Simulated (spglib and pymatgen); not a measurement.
Simulated powder pattern, Cu Kα1, λ = 1.54056 Å (kinematic, ideal powder, no thermal factors, no anomalous dispersion; the 14 strongest lines at most, above 1 %, up to 2θ = 90°):

```
2θ (°)  I/Imax (%)
------  ----------
18.22           26
23.60           23
29.87           33
29.98           66
36.45           40
36.54           75
36.93           45
41.33          100
41.57           49
44.30           31
45.51           32
52.03           28
56.62           30
62.29           24
```

Problem. To which candidate does the pattern belong?
A. Tb2(Ga3Ir)3, Cmcm (No. 63), a = 12.9833 Å, b = 7.5257 Å, c = 9.4691 Å, α = β = γ = 90.00°
B. Dy2(Ga3Ir)3, Cmcm (No. 63), a = 12.9675 Å, b = 7.5153 Å, c = 9.4439 Å, α = β = γ = 90.00°
C. Ho2(Ga3Ir)3, Cmcm (No. 63), a = 12.9616 Å, b = 7.5072 Å, c = 9.4383 Å, α = β = γ = 90.00°
D. Eu2(Ga3Ir)3, Cmcm (No. 63), a = 13.0228 Å, b = 7.5748 Å, c = 9.7280 Å, α = β = γ = 90.00°

Solution. D, Eu2(Ga3Ir)3, Cmcm (No. 63), a = 13.0228 Å, b = 7.5748 Å, c = 9.7280 Å, α = β = γ = 90.00°

Other candidates: Dy2(Ga3Ir)3, DFT-relaxed, Materials Project mp-1213136; Tb2(Ga3Ir)3, DFT-relaxed, Materials Project mp-1208535; Ho2(Ga3Ir)3, DFT-relaxed, Materials Project mp-1212420.

Structure: Materials Project mp-542930, relaxed with DFT. Analysis: spglib and pymatgen, 0.01 Å.
